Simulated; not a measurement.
**Relaxing random alloy of the zinc-blende GaP-GaAs line, x = 0.125 (64 atoms)**

Wanted: the relaxed structure of random alloy of the zinc-blende GaP-GaAs line, x = 0.125 (64 atoms) and its electronic structure.

Main program and level: unnamed code; Kohn-Sham DFT, PBE, PAW (set soft_2), plane waves.

This is a report of a sequence of runs, with most program output left out.

**1. The structure**

The cell holds 64 atoms: 32 Ga, 28 P and 4 As. Its edges and angles: a = 11.080 Å, b = 11.080 Å, c = 11.080 Å, α = 90.0°, β = 90.0°, γ = 90.0°. It derives from GaP (zinc-blende GaP-GaAs) and GaAs, repeated 2×2×2. Zinc-blende GaP-GaAs: 64 atoms, 4 of 32 P sites given to As at random, cell and internal coordinates interpolated linearly between the end members (Vegard's rule); not relaxed, displaced by a Gaussian of 0.02 Å. Lattice constants are starting values near those of PBE.

What the set-up can't give: The host structure and its lattice constant were typed by rule, without a check against the phase diagram. Only the Γ point is sampled in the main run, in a cell whose shortest periodic width is 11 Å.

**2. Single point at the start**

A single point comes first, to see the forces before anything moves.

File input.yaml:

```yaml
crystal:
  lattice:
    - [11.08, 0.0, 0.0]
    - [0.0, 11.08, 0.0]
    - [0.0, 0.0, 11.08]
  atoms:
    - { symbol: Ga, position: [0.99925, 0.9999, 0.99614] }
    - { symbol: P, position: [0.12796, 0.12176, 0.12348] }
    - { symbol: Ga, position: [0.00091, 0.24775, 0.24809] }
    - { symbol: As, position: [0.12336, 0.376, 0.37914] }
    - { symbol: Ga, position: [0.25007, 0.99798, 0.25097] }
    - { symbol: P, position: [0.37392, 0.12497, 0.37712] }
    - { symbol: Ga, position: [0.24865, 0.25002, 0.99841] }
    - { symbol: P, position: [0.37472, 0.37546, 0.12322] }
[... 52 atom lines left out ...]
    - { symbol: Ga, position: [0.75241, 0.50055, 0.74918] }
    - { symbol: P, position: [0.87593, 0.6265, 0.87614] }
    - { symbol: Ga, position: [0.74738, 0.74939, 0.50065] }
    - { symbol: P, position: [0.87612, 0.87673, 0.62637] }
kpoints:
  mp_grid: { grid: [1, 1, 1] }
hamiltonian:
  xc: pbe
scf:
  occupations: { method: fermi_dirac, width: 0.025 }
output:
  forces: true
```

Run with:

```sh
dft run input.yaml --threads 4 --pin off --max-ram 8192MiB --backend cpu --events-out ev --progress --plain --runs-dir out
```

Run time: 24 s. Hardware: 4 threads of Intel Xeon at 2.50GHz (Skylake/Cascade Lake), shared host; peak memory 1.7 GiB.

Numbers from this run:

```yaml
free_energy: -161661.0532 eV
free_energy_per_atom: -2525.9540 eV/atom
scf_cycles: 8
r_m_s_force_component: 0.3315 eV/Å
longest_force: 1.435 eV/Å
fermi_energy: 7.548 eV
```

The r.m.s. force component of 0.33 eV/Å sets the starting point.

Length of the force by element:

| element | coordination | atoms | mean length of the force (eV/Å) | spread | least | most |
| --- | --- | --- | --- | --- | --- | --- |
| As | all | 4 | 0.758 | 0.105 | 0.628 | 0.891 |
| Ga | all | 32 | 0.543 | 0.339 | 0.0913 | 1.43 |
| P | all | 28 | 0.410 | 0.182 | 0.12 | 0.766 |

**3. Cell and atoms relaxed**

The cell is relaxed with the atoms, since the starting lattice needn't suit this functional.

input.yaml: that of step 2 with these lines changed.

```diff
@@ -15 +15,5 @@
   forces: true
+relax:
+  f_tol: 0.04
+  max_steps: 150
+  cell: {}
```

The job ended after 2 min (4 threads; peak memory 1.8 GiB; 6 min of CPU time).

Step by step:

| step | energy less that of the first step (eV) | largest force component (eV/Å) | pressure (GPa) | volume (Å³) |
| --- | --- | --- | --- | --- |
| 1 | 0.0000 | 0.9571 | 0.30 | 1360.25 |
| 2 | -0.7337 | 0.2821 | 0.03 | 1362.13 |
| 3 | -0.7889 | 0.0152 | 0.00 | 1362.50 |
| 4* | -0.7889 | 0.0153 | 0.00 | 1362.50 |

Relaxation steps marked * repeat the geometry before them on a plane-wave basis chosen anew for their cell, so energy and pressure can jump there.

| cell as run | before | after | change |
| --- | --- | --- | --- |
| a (Å) | 11.080 | 11.086 | +0.1 % |
| b (Å) | 11.080 | 11.085 | +0.0 % |
| c (Å) | 11.080 | 11.087 | +0.1 % |
| α (°) | 90.00 | 89.99 | -0.0 % |
| β (°) | 90.00 | 89.99 | -0.0 % |
| γ (°) | 90.00 | 90.03 | +0.0 % |
| volume (Å³/atom) | 21.25 | 21.29 | +0.2 % |

The atoms that moved most (Å, as changes of fractional coordinates times the final cell):

| atom | dx | dy | dz | length |
| --- | --- | --- | --- | --- |
| Ga11 | 0.044 | -0.088 | 0.095 | 0.137 |
| Ga49 | -0.106 | 0.017 | -0.002 | 0.107 |
| Ga15 | 0.072 | -0.078 | 0.005 | 0.106 |
| Ga53 | -0.057 | -0.033 | -0.066 | 0.093 |
| P36 | -0.074 | -0.051 | -0.018 | 0.092 |
| Ga57 | -0.082 | -0.018 | -0.029 | 0.089 |
| Ga25 | 0.052 | 0.036 | 0.058 | 0.085 |
| P26 | -0.005 | 0.076 | 0.029 | 0.082 |

The relaxation changed the energy by -12.3 meV/atom, and atoms moved by 0.052 Å r.m.s., 0.14 Å at most.

**4. Distances and neighbours after relaxation**

Bonds before and after, by the cutoffs listed below:

| pair | bonds before | bonds after | mean before (Å) | mean after (Å) | spread before (Å) | spread after (Å) |
| --- | --- | --- | --- | --- | --- | --- |
| Ga-P | 112 | 112 | 2.400 | 2.393 | 0.027 | 0.006 |
| Ga-As | 16 | 16 | 2.395 | 2.454 | 0.036 | 0.006 |

Density 4.14 g/cm³, 21.29 Å³ an atom.

Pair distribution functions g(r), in bins of 0.2 Å:

| r (Å) | total | Ga-Ga | Ga-P | Ga-As | P-P | P-As | As-As |
| --- | --- | --- | --- | --- | --- | --- | --- |
| 2.30 | 4.46 | 0.00 | 10.20 | 0.00 | 0.00 | 0.00 | 0.00 |
| 2.50 | 1.46 | 0.00 | 1.75 | 11.15 | 0.00 | 0.00 | 0.00 |
| 2.70 | 0.00 | 0.00 | 0.00 | 0.00 | 0.00 | 0.00 | 0.00 |
| 2.90 | 0.00 | 0.00 | 0.00 | 0.00 | 0.00 | 0.00 | 0.00 |
| 3.10 | 0.00 | 0.00 | 0.00 | 0.00 | 0.00 | 0.00 | 0.00 |
| 3.30 | 0.00 | 0.00 | 0.00 | 0.00 | 0.00 | 0.00 | 0.00 |
| 3.50 | 0.00 | 0.00 | 0.00 | 0.00 | 0.00 | 0.00 | 0.00 |
| 3.70 | 0.00 | 0.00 | 0.00 | 0.00 | 0.00 | 0.00 | 0.00 |
| 3.90 | 6.33 | 12.09 | 0.00 | 0.00 | 13.32 | 12.47 | 17.35 |
| 4.10 | 0.28 | 1.11 | 0.00 | 0.00 | 0.00 | 0.00 | 0.00 |
| 4.30 | 0.00 | 0.00 | 0.00 | 0.00 | 0.00 | 0.00 | 0.00 |
| 4.50 | 2.97 | 0.00 | 6.20 | 4.25 | 0.00 | 0.00 | 0.00 |
| 4.70 | 1.85 | 0.00 | 3.46 | 5.35 | 0.00 | 0.00 | 0.00 |
| 4.90 | 0.00 | 0.00 | 0.00 | 0.00 | 0.00 | 0.00 | 0.00 |
| 5.10 | 0.00 | 0.00 | 0.00 | 0.00 | 0.00 | 0.00 | 0.00 |
| 5.30 | 0.00 | 0.00 | 0.00 | 0.00 | 0.00 | 0.00 | 0.00 |
| 5.50 | 1.59 | 3.04 | 0.00 | 0.00 | 3.25 | 3.78 | 0.00 |
| 5.70 | 0.07 | 0.27 | 0.00 | 0.00 | 0.00 | 0.00 | 0.00 |
| 5.90 | 0.29 | 0.00 | 0.61 | 0.36 | 0.00 | 0.00 | 0.00 |
| 6.10 | 2.50 | 0.00 | 4.97 | 5.20 | 0.00 | 0.00 | 0.00 |
| 6.30 | 0.00 | 0.00 | 0.00 | 0.00 | 0.00 | 0.00 | 0.00 |
| 6.50 | 0.00 | 0.00 | 0.00 | 0.00 | 0.00 | 0.00 | 0.00 |
| 6.70 | 3.21 | 6.32 | 0.00 | 0.00 | 6.50 | 6.85 | 1.48 |
| 6.90 | 1.20 | 2.49 | 0.00 | 0.00 | 2.19 | 2.81 | 1.46 |
| 7.10 | 1.24 | 0.00 | 2.46 | 2.64 | 0.00 | 0.00 | 0.00 |
| 7.30 | 1.37 | 0.00 | 2.77 | 2.60 | 0.00 | 0.00 | 0.00 |
| 7.50 | 0.00 | 0.00 | 0.00 | 0.00 | 0.00 | 0.00 | 0.00 |
| 7.70 | 0.21 | 0.59 | 0.00 | 0.00 | 0.25 | 0.08 | 1.12 |

Bonds by pair of elements; cutoffs follow the first minimum of g(r), held within bounds set by covalent radii, and pairs that aren't listed don't count as bonded:

| pair A-B | cutoff (Å) | bonds | mean length (Å) | spread (Å) | shortest (Å) | B about A | A about B |
| --- | --- | --- | --- | --- | --- | --- | --- |
| Ga-P | 2.83 | 112 | 2.39 | 0.006 | 2.38 | 3.5 | 4 |
| Ga-As | 2.88 | 16 | 2.45 | 0.006 | 2.44 | 0.5 | 4 |

How many atoms have how many bonded neighbours:

| element | mean | 4 |
| --- | --- | --- |
| As | 4 | 4 |
| Ga | 4 | 32 |
| P | 4 | 28 |

Bond angles (no mean is given where the spread exceeds 20°):

| angle | count | mean (°) | spread (°) |
| --- | --- | --- | --- |
| Ga-P-Ga | 168 | 110 | 0.7 |
| P-Ga-P | 148 | 110 | 0.7 |
| As-Ga-P | 40 | 109 | 0.9 |
| Ga-As-Ga | 24 | 110 | 0.9 |
| As-Ga-As | 4 | 108 | 0.7 |

Rings of the network by King's shortest-path rule, up to 12 atoms, one path for each pair of neighbours; H, halogens, alkali and alkaline-earth atoms are left out, and the last column divides by all other atoms, bonded or not:

| ring size (atoms) | rings | per network atom |
| --- | --- | --- |
| 6 | 128 | 2 |

With the cutoffs above, all As atoms have 4, all Ga atoms have 4 and all P atoms have 4 bonded neighbours. The Ga-P-Ga angle averages 110° with a spread of 0.7°. All rings counted have 6 atoms.

**5. Single point at the relaxed geometry**

One more single point at the end of the walk gives the fuller output and checks the residual forces.

File input.yaml:

```yaml
crystal:
  lattice:
    - [11.08602, -0.00323, 0.00109]
    - [-0.00323, 11.08545, 0.00118]
    - [0.00109, 0.00118, 11.08686]
  atoms:
    - { symbol: Ga, position: [0.0006, 0.9988, 0.99972] }
    - { symbol: P, position: [0.12525, 0.12348, 0.12426] }
    - { symbol: Ga, position: [0.99718, 0.24612, 0.2473] }
    - { symbol: As, position: [0.1268, 0.3737, 0.37419] }
    [... 54 atom lines left out ...]
    - { symbol: Ga, position: [0.49897, 0.75061, 0.751] }
    - { symbol: P, position: [0.62497, 0.87494, 0.87543] }
    - { symbol: Ga, position: [0.74948, 0.50637, 0.75081] }
    - { symbol: P, position: [0.87601, 0.62684, 0.87634] }
    - { symbol: Ga, position: [0.74616, 0.75422, 0.50313] }
    - { symbol: P, position: [0.87499, 0.87584, 0.62633] }
kpoints:
  mp_grid: { grid: [1, 1, 1] }
hamiltonian:
  xc: pbe
scf:
  occupations: { method: fermi_dirac, width: 0.025 }
output:
  forces: true
  stress: true
  populations: true
  dos:
    method: { smearing: { sigma: 0.08 } }
    de: 0.05
    projected: { site_lists: { As: [As], Ga: [Ga], P: [P] } }
  eigenvalues: true
  write_density: true
  write_potential: true
  volumetric_format: npy
```

The job ended after 48 s (4 threads; peak memory 1.8 GiB).

Numbers from this run:

- free energy: -161661.8422 eV
- free energy per atom: -2525.9663 eV/atom
- SCF cycles: 8
- pressure: 0.00417 GPa
- r.m.s. force component: 0.00544 eV/Å
- longest force: 0.0181 eV/Å
- Fermi energy: 7.521 eV
- gap (highest filled to lowest empty level): 1.309 eV
- spilling of the projection: 0.002402

Löwdin charges by element (they lack the spilled electrons, 0.023 e an atom on average):

| element | coordination | atoms | mean charge (e) | spread | least | most |
| --- | --- | --- | --- | --- | --- | --- |
| As | all | 4 | -0.0447 | 4.0e-4 | -0.0454 | -0.0442 |
| Ga | all | 32 | 0.0769 | 0.003 | 0.0706 | 0.0832 |
| P | all | 28 | -0.0287 | 9.0e-4 | -0.0307 | -0.0272 |

Density of states as counts of states in windows of 1 eV (from the Fermi level), total and the larger projections:

| from (eV) | to (eV) | total | P p | Ga p | Ga s | P s | Ga d |
| --- | --- | --- | --- | --- | --- | --- | --- |
| -18 | -16 | 0.0 | 0.0 | 0.0 | 0.0 | 0.0 | 0.0 |
| -16 | -15 | 318.2 | 1.0 | 0.4 | 0.1 | 1.4 | 315.0 |
| -15 | -14 | 1.7 | 0.0 | 0.0 | 0.0 | 0.0 | 1.7 |
| -14 | -13 | 0.2 | 0.0 | 0.0 | 0.1 | 0.1 | 0.0 |
| -13 | -12 | 4.7 | 0.1 | 0.7 | 1.5 | 1.7 | 0.1 |
| -12 | -11 | 36.9 | 1.3 | 8.5 | 7.1 | 15.6 | 0.9 |
| -11 | -10 | 21.1 | 0.1 | 5.9 | 0.8 | 12.2 | 0.7 |
| -10 | -9 | 1.1 | 0.0 | 0.3 | 0.0 | 0.7 | 0.0 |
| -9 | -8 | 0.0 | 0.0 | 0.0 | 0.0 | 0.0 | 0.0 |
| -8 | -7 | 25.0 | 9.9 | 1.7 | 11.8 | 0.2 | 0.0 |
| -7 | -6 | 15.9 | 6.0 | 1.7 | 5.4 | 1.7 | 0.1 |
| -6 | -5 | 9.1 | 3.2 | 1.0 | 3.0 | 1.1 | 0.1 |
| -5 | -4 | 27.5 | 14.5 | 5.7 | 3.6 | 2.2 | 0.2 |
| -4 | -3 | 44.5 | 22.7 | 16.0 | 1.1 | 0.3 | 0.1 |
| -3 | -2 | 24.2 | 15.5 | 6.9 | 0.0 | 0.0 | 0.2 |
| -2 | -1 | 39.8 | 24.9 | 9.8 | 0.0 | 0.0 | 0.3 |
| -1 | 0 | 6.0 | 4.3 | 0.7 | 0.0 | 0.0 | 0.1 |
| 0 | 1 | 13.0 | 0.8 | 3.5 | 4.0 | 3.5 | 0.0 |
| 1 | 2 | 21.0 | 4.4 | 7.0 | 5.1 | 1.3 | 0.1 |
| 2 | 3 | 35.4 | 7.6 | 10.7 | 6.7 | 4.3 | 0.1 |
| 3 | 4 | 27.1 | 7.7 | 11.7 | 2.9 | 0.2 | 0.0 |

The stored curve holds about 576 of the 616 electrons; the rest, give or take the few that broadening carries across the Fermi level, lie in deeper levels below its range.

The levels nearest the highest filled one (over half full), pooled over k-points and spins:

| level less the highest filled one (eV) | occupation |
| --- | --- |
| -0.999 | 2 |
| -0.963 | 2 |
| -0.936 | 2 |
| -0.0207 | 2 |
| -0.014 | 2 |
| 0 | 2 |
| 1.31 | 0 |
| 1.42 | 0 |
| 1.42 | 0 |
| 1.42 | 0 |
| 1.43 | 0 |
| 1.60 | 0 |

Electrostatic potential energy in the ac plane at fractional y = 0.374, with atoms of As and P within 0.2 Å of it. With pseudopotentials it is smooth inside the atoms' cores, unlike the true potential.

Ten even steps from '_' (-54 eV) to '@' (11 eV), each cell a mean:
```
@@@@@@%%%%@@@@@@@@@@@@@@@@@@@@@@@@@@%%%%%%@@@@@@@@@@@@@@@@@@@@
@@%%**--::++%%@@@@@@@@@@@@@@@@@@@@####%%####@@@@@@@@@@@@@@@@@@
@@%%--____..**@@@@@@@@@@@@@@@@@@%%##@@@@@@##%%@@@@@@@@@@@@@@@@
@@%%==____::##@@@@@@@@@@@@@@@@@@%%##%%@@@@##%%@@@@@@@@@@@@@@@@
@@@@%%****##@@@@@@@@@@@@@@@@@@@@@@%%######%%@@@@@@@@@@@@@@@@@@
@@@@@@@@@@@@@@@@@@@@@@@@@@@@@@@@@@@@@@@@@@@@@@@@@@@@@@@@@@@@@@
@@@@@@@@@@@@@@@@@@@@@@%%%%@@@@@@@@@@@@@@@@@@@@@@@@@@%%%%%%@@@@
@@@@@@@@@@@@@@@@@@%%++----**%%@@@@@@@@@@@@@@@@@@@@####%%####@@
@@@@@@@@@@@@@@@@@@##..____::##@@@@@@@@@@@@@@@@@@%%##@@@@@@##%%
@@@@@@@@@@@@@@@@@@##--____==%%@@@@@@@@@@@@@@@@@@%%##@@@@%%##%%
@@@@@@@@@@@@@@@@@@@@##****%%@@@@@@@@@@@@@@@@@@@@@@%%######%%@@
@@@@@@@@@@@@@@@@@@@@@@@@@@@@@@@@@@@@@@@@@@@@@@@@@@@@@@@@@@@@@@
@@@@@@%%%%%%@@@@@@@@@@@@@@@@@@@@@@@@%%%%%%@@@@@@@@@@@@@@@@@@@@
@@%%########%%@@@@@@@@@@@@@@@@@@@@##==--==##@@@@@@@@@@@@@@@@@@
@@####@@@@%%##@@@@@@@@@@@@@@@@@@@@++______==%%@@@@@@@@@@@@@@@@
@@%%##@@@@%%##@@@@@@@@@@@@@@@@@@@@**..__..++%%@@@@@@@@@@@@@@@@
@@@@%%######%%@@@@@@@@@@@@@@@@@@@@%%##++**%%@@@@@@@@@@@@@@@@@@
@@@@@@@@@@@@@@@@@@@@@@@@@@@@@@@@@@@@@@@@@@@@@@@@@@@@@@@@@@@@@@
@@@@@@@@@@@@@@@@@@@@@@%%%%@@@@@@@@@@@@@@@@@@@@@@@@@@%%%%@@@@@@
@@@@@@@@@@@@@@@@@@%%++----**%%@@@@@@@@@@@@@@@@@@@@##==--++%%@@
@@@@@@@@@@@@@@@@@@##..____::##@@@@@@@@@@@@@@@@@@%%==______++@@
@@@@@@@@@@@@@@@@@@##--____==%%@@@@@@@@@@@@@@@@@@%%++..__..**@@
@@@@@@@@@@@@@@@@@@@@##****%%@@@@@@@@@@@@@@@@@@@@@@%%**++##%%@@
@@@@@@@@@@@@@@@@@@@@@@@@@@@@@@@@@@@@@@@@@@@@@@@@@@@@@@@@@@@@@@
```
Columns run along a (11.1 Å; values clipped at the 3rd and 97th percentile), rows up along c (11.1 Å). Atoms in or near the plane, at fractional coordinates: As at (0.13, 0.37), P at (0.37, 0.13), P at (0.13, 0.88), P at (0.38, 0.63), P at (0.62, 0.37), P at (0.87, 0.12), As at (0.62, 0.88), As at (0.87, 0.63).

Valence density in the ac plane at fractional y = 0.374, with atoms of As and P within 0.2 Å of it. It is the smooth field of the valence electrons, not physical close to the nuclei.

Values in e/Å³, 13 rows by 16 columns, each cell a mean:
```
 0  0  0  0  0  0  0  0  0  1  1  0  0  0  0  0
 0  1  0  0  0  0  0  0  0  8 14  1  0  0  0  0
 0  0  0  0  0  0  0  0  0  1  1  0  0  0  0  0
 0  0  0  0  0  0  0  0  0  0  0  0  0  0  1  0
 0  0  0  0  0  1  0  0  0  0  0  0  0  7 12  1
 0  0  0  0  0  1  1  0  0  0  0  0  0  2  4  0
 0  0  0  0  0  0  0  0  0  0  0  0  0  0  0  0
 0  4  8  1  0  0  0  0  0  1  1  0  0  0  0  0
 0  5  9  1  0  0  0  0  0  1  1  0  0  0  0  0
 0  0  0  0  0  0  0  0  0  0  0  0  0  0  0  0
 0  0  0  0  0  1  1  0  0  0  0  0  0  1  1  0
 0  0  0  0  0  1  0  0  0  0  0  0  0  1  0  0
 0  0  0  0  0  0  0  0  0  0  0  0  0  0  0  0
```
Columns run along a (11.1 Å), rows up along c (11.1 Å). Atoms in or near the plane, at fractional coordinates: As at (0.13, 0.37), P at (0.37, 0.13), P at (0.13, 0.88), P at (0.38, 0.63), P at (0.62, 0.37), P at (0.87, 0.12), As at (0.62, 0.88), As at (0.87, 0.63).

Mean Löwdin charges: As -0.04, Ga +0.08, P -0.03 e. Charges this small depend on the projection, at times even in sign.

A closer look about P12, picked at random: 17 atoms, nearest first, numbered in the order of the input, with positions taken from that point.

| atom | x | y | z | distance (Å) | bonds | Löwdin charge (e) |
| --- | --- | --- | --- | --- | --- | --- |
| P12 | 0.00 | 0.00 | 0.00 | 0.00 | 4 | -0.03 |
| Ga7 | 1.38 | -1.39 | 1.38 | 2.39 | 4 | 0.08 |
| Ga11 | -1.36 | -1.43 | -1.35 | 2.39 | 4 | 0.08 |
| Ga17 | -1.40 | 1.39 | 1.37 | 2.40 | 4 | 0.08 |
| Ga29 | 1.38 | 1.39 | -1.39 | 2.40 | 4 | 0.08 |
| P8 | 2.76 | 0.00 | 2.76 | 3.90 | 4 | -0.03 |
| P18 | 0.00 | 2.79 | 2.74 | 3.91 | 4 | -0.03 |
| P40 | -2.78 | -0.01 | 2.75 | 3.91 | 4 | -0.03 |
| P2 | -0.01 | -2.78 | 2.75 | 3.91 | 4 | -0.03 |
| P30 | 2.75 | 2.79 | -0.01 | 3.91 | 4 | -0.03 |
| P14 | 2.75 | -2.79 | -0.01 | 3.91 | 4 | -0.03 |
| P16 | 2.76 | 0.00 | -2.78 | 3.92 | 4 | -0.03 |
| P26 | 0.01 | 2.80 | -2.76 | 3.93 | 4 | -0.03 |
| As48 | -2.79 | -0.01 | -2.77 | 3.93 | 4 | -0.04 |
| P46 | -2.77 | -2.79 | 0.00 | 3.94 | 4 | -0.03 |
| P10 | 0.00 | -2.80 | -2.77 | 3.94 | 4 | -0.03 |
| P62 | -2.77 | 2.80 | 0.00 | 3.94 | 4 | -0.03 |

The column of bonds counts only the pairs Ga-P within 2.83 Å, Ga-As within 2.88 Å; other neighbours, such as metal atoms beside each other in a compound, aren't counted, and periodic images can show an atom twice.

**6. K-mesh 2×2×2**

A denser mesh tests the sampling of the Brillouin zone.

input.yaml: that of step 5 with these lines changed.

```diff
@@ -8,3 +8,3 @@
 kpoints:
-  mp_grid: { grid: [1, 1, 1] }
+  mp_grid: { grid: [2, 2, 2] }
 hamiltonian:
@@ -22,4 +22 @@
   eigenvalues: true
-  write_density: true
-  write_potential: true
-  volumetric_format: npy
```

Run time: 5.1 min. Hardware: 4 threads; peak memory 6 GiB; 18 min of CPU time.

The program notes that it cut back its work space to fit the memory limit.

Geometry and reference: those of the single point at the relaxed geometry.

Forces differ from those of the single point at the relaxed geometry by 7.3 meV/Å r.m.s.; the energy by -77 meV/atom, the pressure by -0.33 GPa and the gap by +0.014 eV. It took 5.1 min and 8 cycles; the reference's time can't be set against it, since the two runs asked for unlike analyses.

(Continued in part 2 of 2.)

[Logs are printed without paths, hosts, clocks, repeated set-up lines and the standing remarks that a program may print on its own settings, such as how far it seeks lower states.]

[Hosts, paths, dates, database ids (printed as entryN), source tags and the programs' standing remarks are cut or masked in the printed files.]
